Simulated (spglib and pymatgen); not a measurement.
Space group P6₃/mmc (No. 194); a = 6.204 Å, b = 6.204 Å, c = 4.588 Å, α = 90.00°, β = 90.00°, γ = 120.00°

```tsv
atom	site	symmetry	x	y	z
Ho	2d	-6m2	0.6667	0.3333	0.2500
Al	6h	mm2	0.1470	0.2940	0.2500
```

Q: List all atoms of the conventional cell.

A: 8 atoms, in fractional coordinates:

| atom | x | y | z |
|---|---|---|---|
| Ho | 0.3333 | 0.6667 | 0.7500 |
| Ho | 0.6667 | 0.3333 | 0.2500 |
| Al | 0.1470 | 0.2940 | 0.2500 |
| Al | 0.1470 | 0.8530 | 0.2500 |
| Al | 0.2940 | 0.1470 | 0.7500 |
| Al | 0.7060 | 0.8530 | 0.2500 |
| Al | 0.8530 | 0.1470 | 0.7500 |
| Al | 0.8530 | 0.7060 | 0.7500 |

The structure is the DFT-relaxed one (GGA, GGA+U or r2SCAN) of Materials Project entry mp-1184638. By spglib and pymatgen, symprec 0.01 Å.
